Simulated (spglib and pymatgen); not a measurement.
Space group Pnma (No. 62); a = 13.141 Å, b = 9.025 Å, c = 8.219 Å, α = β = γ = 90.00°

```
atom  site  symmetry       x       y       z
----  ----  --------  ------  ------  ------
Rb      8d         1  0.1705  0.0060  0.5575
Ce      4c       .m.  0.0056  0.2500  0.0722
Cl      4c       .m.  0.2998  0.2500  0.3438
Cl      4c       .m.  0.1804  0.2500  0.8816
Cl      4c       .m.  0.0105  0.2500  0.4133
Cl      8d         1  0.0722  0.5429  0.1658
```

### Question
Decompose the zone-centre vibrations into irreducible representations and say which are IR or Raman active.

### Answer
Point group mmm, 32 atoms in the primitive cell, 96 modes. Γ = 14Ag + 10B1g + 14B2g + 10B3g + 10Au + 14B1u + 10B2u + 14B3u. Acoustic: B1u + B2u + B3u. IR active: 13B1u + 9B2u + 13B3u. Raman active: 14Ag + 10B1g + 14B2g + 10B3g. Silent: 10Au. (Labels as in phonopy's character tables, standard setting.)

Coordinates from mp-1210098 of the Materials Project (computed, not measured). By spglib and pymatgen, symprec 0.01 Å.
